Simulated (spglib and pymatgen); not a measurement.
**Nb3AlFe8 in P3m1**

Space group P3m1 (No. 156); a = b = 4.740 Å, c = 7.893 Å, α = β = 90.00°, γ = 120.00°

```csv
atom,site,symmetry,x,y,z
Al,1a,3m.,0.0000,0.0000,0.5604
Nb,1b,3m.,0.3333,0.6667,0.4403
Nb,1b,3m.,0.3333,0.6667,0.0684
Nb,1a,3m.,0.0000,0.0000,0.9229
Fe,1c,3m.,0.6667,0.3333,0.5024
Fe,1c,3m.,0.6667,0.3333,0.0068
Fe,3d,.m.,0.0048,0.5024,0.7480
Fe,3d,.m.,0.3270,0.1635,0.2516
```

List all atoms of the conventional cell.

12 atoms, in fractional coordinates:

```
atom       x       y       z
----  ------  ------  ------
Al    0.0000  0.0000  0.5604
Nb    0.3333  0.6667  0.4403
Nb    0.3333  0.6667  0.0684
Nb    0.0000  0.0000  0.9229
Fe    0.6667  0.3333  0.5024
Fe    0.6667  0.3333  0.0068
Fe    0.0048  0.5024  0.7480
Fe    0.4976  0.5024  0.7480
Fe    0.4976  0.9952  0.7480
Fe    0.3270  0.1635  0.2516
Fe    0.8365  0.1635  0.2516
Fe    0.8365  0.6730  0.2516
```

Coordinates from mp-1220667 of the Materials Project (computed, not measured). Worked out with spglib and pymatgen to 0.01 Å.
